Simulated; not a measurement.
DFT, PBE, plane waves, the program's default PAW files: CsRuF6 (from the phase in space group 166, mp-8015) (F6RuCs), 8 atoms, spin-polarised from a ferromagnetic start (2 μB on Ru). Basis and mesh were picked for this test and aren't claimed converged.

```yaml
cell: 5.30, 5.30, 5.30 Å; 97.4, 97.4, 97.4°
task: single point
k mesh: 4×4×4
hamiltonian.xc: pbe
kind_of_files: paw
scf.occupations.method: fermi_dirac
scf.occupations.width: 0.05 eV
output.forces: true
magnetization.spin_polarized: true
binding of workers (--pin): off
k-point pools (--kpoint-pools): 1
memory maximum (--max-ram): 8GiB
accuracy: medium (default)
basis.precision: auto (default)
basis.xc_grid: 2 (default)
scf.eigensolver.kind: auto (default)
scf.convergence.dr2_threshold: 1e-07 (default)
scf.lower_state_search: light (default)
k-points after symmetry (for each spin): 13
bands_at_the_start: 43
electrons: 67
plane waves at Γ: 2805
cutoff (eV): 420
FFT grid: 36×36×36
symmetry_operations: 12
```

Settings of this run: scf.mixing.algorithm = anderson, scf.mixing.preconditioner = auto, scf.mixing.ndim = 1, scf.algorithm = auto; 4 threads.

```
iteration  dr2 (eV)    Hψ
---------  --------  ----
1            6.69e0  4853
2            2.69e0  2054
3            1.73e0  1408
4            1.12e0  1352
5           7.08e-1  1336
6           4.52e-1  1343
7           2.93e-1  1326
8           1.89e-1  1341
9           1.25e-1  1350
10          8.55e-2  1313
11          5.85e-2  1182
12          3.99e-2  1193
13          2.72e-2  1156
14          1.86e-2  1158
…                 …     …
25          3.27e-4  1118
26          2.29e-4  1126
27          1.60e-4  1118
28          1.12e-4  1126
29          7.84e-5  1118
30          5.49e-5  1118
31          3.85e-5  1126
32          2.70e-5  1118
…                 …     …
41          1.13e-6  1118
42          7.93e-7  1118
43          5.57e-7  1118
44          3.92e-7  1118
45          2.76e-7  1118
46          1.94e-7  1118
47          1.37e-7  1118
48          9.64e-8  2198
```

It converged after 48 SCF iterations (all cycles of the run, searches included).

Problem. Which change of one setting makes this cycle converge in far fewer steps?

Solution. Several could match; the one computed here: scf.mixing.ndim = 16 (13 SCF iterations (all cycles of the run, searches included)) or scf.mixing.ndim = not set (16 SCF iterations (all cycles of the run, searches included)), all else kept. The other changes of this size gave: scf.mixing.ndim = 4 (17). With more settings changed, the fewest of all runs of this system: scf.mixing.algorithm = auto (default), scf.mixing.ndim = not set, scf.algorithm = direct_min (10). The first change moves the result by: energy under 0.001 meV/atom, forces (largest component) 0.0082 meV/Å, magnetization under 0.001 μB/atom, absolute magnetization under 0.001 μB/atom. Counts are of single runs.

Keys are those of the program.
